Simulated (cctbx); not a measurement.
# Interatomic vectors of Er2ZnCoS6

Space group P-1 (no. 2), a = 6.4730 Å, b = 6.5290 Å, c = 9.1500 Å, α = 89.73°, β = 88.72°, γ = 88.91°, content Er4 Zn2 Co2 S12.

Simulated single-crystal data (cctbx): Mo Kα, λ = 0.71073 Å, to d = 0.6 Å, 80 % of the full sphere, strongest reflection 40000 counts, noise from counting, a 4 % proportional error and a noise floor of 4 counts (s.d.); no absorption, some extinction.

Patterson synthesis from sharpened amplitudes, origin scaled to 1000:

```text
Patterson group P -1
      u       v       w   height  length (A)
  0.000   0.000   0.000   1000.0     0.00
  0.500   0.500   0.000    878.6     4.64
  0.500   0.500   0.500    852.0     6.58
  0.000   0.000   0.500    785.7     4.58
  0.499   0.000   0.249    455.2     4.00
 -0.000   0.500   0.750    454.5     3.97
  0.225   0.799   0.715    131.9     3.23
  0.217   0.227   0.716    131.0     3.28
  0.493   0.934   0.991    127.8     3.21
  0.291   0.271   0.286    123.4     3.73
  0.277   0.703   0.787    119.4     3.24
 -0.009   0.434   0.491    119.3     5.32
  0.268   0.702   0.283    118.6     3.68
  0.284   0.274   0.782    117.9     3.24
```

Q: Assign the vectors.

A peak at u stands for all pairs with xi − xj = u, with weight Σ ZiZj against Σ Z² = 24826 at the origin. Peak heights follow these weights only roughly, since form factors, motion and series ripples differ, all vectors within 0.55 Å of a peak are counted as merged into it though the farther ones add only part of their weight, and F(000) is left out, which lowers the whole map:

| u | v | w | shortest length (Å) | height | 1000 ΣZiZj/ΣZ² | pairs in the cell |
| --- | --- | --- | --- | --- | --- | --- |
| 0.500 | 0.500 | 0.000 | 4.55 | 879 | 876 | 4 × Er–Er, 4 × Zn–Co |
| 0.500 | 0.500 | 0.500 | 6.41 | 852 | 1000 | 4 × Er–Er, 12 × S–S, 2 × Zn–Zn, 2 × Co–Co |
| 0.000 | 0.000 | 0.500 | 4.57 | 786 | 876 | 4 × Er–Er, 4 × Zn–Co |
| 0.499 | 0.000 | 0.249 | 3.92 | 455 | 625 | 4 × Er–Zn, 4 × Er–Co |
| 0.000 | 0.500 | 0.750 | 3.98 | 454 | 625 | 4 × Er–Zn, 4 × Er–Co |
| 0.225 | 0.799 | 0.715 | 3.23 | 132 | 217 | 4 × Er–S, 4 × S–S |
| 0.217 | 0.227 | 0.716 | 3.29 | 131 | 217 | 4 × Er–S, 4 × S–S |
| 0.493 | 0.934 | 0.991 | 3.21 | 128 | 217 | 4 × Er–S, 4 × S–S |
| 0.291 | 0.271 | 0.286 | 3.73 | 123 | 175 | 4 × Er–S |
| 0.277 | 0.703 | 0.787 | 3.24 | 119 | 217 | 4 × Er–S, 4 × S–S |

The table stops at ten peaks or at a height of 45, below which ripples compete. In the model behind the data Er, the heaviest element, has 2 independent sites: (0.9974, 0.5047, 0.2531) and (0.4960, 0.9976, 0.7428), up to an allowed shift of origin; the Er–Er vectors are differences of these positions and their symmetry mates. The whole model:

```csv
atom,mult.,x,y,z,Ueq (Å²)
Er1,2,0.9974,0.5047,0.2531,0.0125
Er2,2,0.4960,0.9976,0.7428,0.0110
Zn1,1,1/2,1/2,0,0.0186
Zn2,1,0,0,1/2,0.0151
Co1,1,0,0,0,0.0196
Co2,1,1/2,1/2,1/2,0.0203
S1,2,0.4876,0.4409,0.7398,0.0167
S2,2,0.0069,0.9278,0.2468,0.0263
S3,2,0.7771,0.2633,0.0311,0.0165
S4,2,0.2944,0.7777,0.5360,0.0143
S5,2,0.7265,0.8013,0.9656,0.0247
S6,2,0.2238,0.2941,0.4615,0.0188
```

The model was made for the exercise: a known structure type with other elements put in, its volume estimated, not relaxed; displacement parameters are assumed.

Measured cost: 0.33 s on 1 thread of Intel Xeon Platinum 8259CL at 2.50GHz (Skylake/Cascade Lake), shared host (cctbx, Patterson map, Er2ZnCoS6).

[Logs are printed without paths, hosts, clocks, repeated set-up lines and the standing remarks that a program may print on its own settings, such as how far it seeks lower states.]
